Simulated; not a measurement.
Potential energy curve for SiF, doublet.

Level of theory: the program with CCSD(T) on UHF/cc-pVQZ, frozen core.

**Question.** Relative to R = 1.61 Å, what are the energies at R = 1.45, 3.20, 3.93, 6.44 Å?

**Answer.** 53.4 kJ/mol at 1.45 Å, 524.1 kJ/mol at 3.20 Å, 575.8 kJ/mol at 3.93 Å, 581.8 kJ/mol at 6.44 Å.

The unrestricted determinant behind UCCSD(T) is spin-contaminated at 2.69 to 6.44 Å (<S²> up to 1.8, against 0.75 for a pure doublet).
